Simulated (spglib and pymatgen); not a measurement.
## K$_{2}$VOF$_{4}$: a form to analyse

The cell below is in an arbitrary setting: basis, origin, orientation and order of atoms are not standard.

```xyz
32
Lattice="-10.9360 -3.8277 1.4953 3.1653 -6.7374 5.9031 12.4207 2.4274 5.7783" Properties=species:S:1:pos:R:3 pbc="T T T"
F      3.2538    -3.0415     5.1594
F      5.5594    -7.0949    11.6637
F     -5.0779    -7.5188     6.1762
F      4.9820    -3.2042     7.2414
F      9.4620    -1.8286     8.0489
F      3.4339    -1.0238     3.3079
F      7.6451    -0.5098     6.4704
F     -0.6488    -8.3079     8.7742
F      0.1462    -7.5903     6.2841
F     -3.6605    -5.2692     4.6848
F      3.0917    -5.1623     6.8965
F     -1.2772    -2.1564     2.0624
F      7.7859    -3.9763     8.1556
F     11.3011    -3.2488     9.5123
F      0.6506    -2.4417     5.5371
F      3.9243    -7.2279     9.5058
K      5.3421    -0.9822     5.1759
K     -5.7895    -3.9184     2.9596
K      1.2265    -5.3405     4.9933
K     -2.4816    -6.9835     6.8470
K      1.4220    -6.2320     8.7049
K      2.3884    -2.6297     7.9717
K     -1.8862    -3.1659     4.8178
K      5.6645    -5.0923     9.4715
O     -0.7009    -4.7997     7.0499
O     -5.1415    -9.5586     8.0288
O      9.5289    -5.3837     9.7612
O      1.5488    -3.0523     3.0040
V      9.5537    -0.2181     6.8636
V      1.9129    -1.9325     4.1700
V      4.7252    -4.6112     5.9425
V      9.5052    -3.8982     9.0273
```

Question: Find the space group, the conventional cell and the occupied Wyckoff positions.

Answer: Orthorhombic, point group mm2, Pearson symbol oP32; the primitive cell holds 32 atoms. Sites, in one of the equivalent choices of origin:

Space group Pna2₁ (No. 33); a = 7.555 Å, b = 11.683 Å, c = 5.761 Å, α = β = γ = 90.00°

```csv
atom,site,symmetry,x,y,z
K,4a,1,0.1684,0.4115,0.2598
K,4a,1,0.0117,0.2250,0.7597
V,4a,1,0.1824,0.0654,0.2390
O,4a,1,0.3130,0.1132,0.0292
F,4a,1,0.2250,0.4086,0.7725
F,4a,1,0.0058,0.0001,0.5336
F,4a,1,0.0285,0.1958,0.2775
F,4a,1,0.1799,0.6112,0.0059
```

Structure: Materials Project mp-1224276, relaxed with DFT. (spglib and pymatgen; tolerance 0.01 Å.)
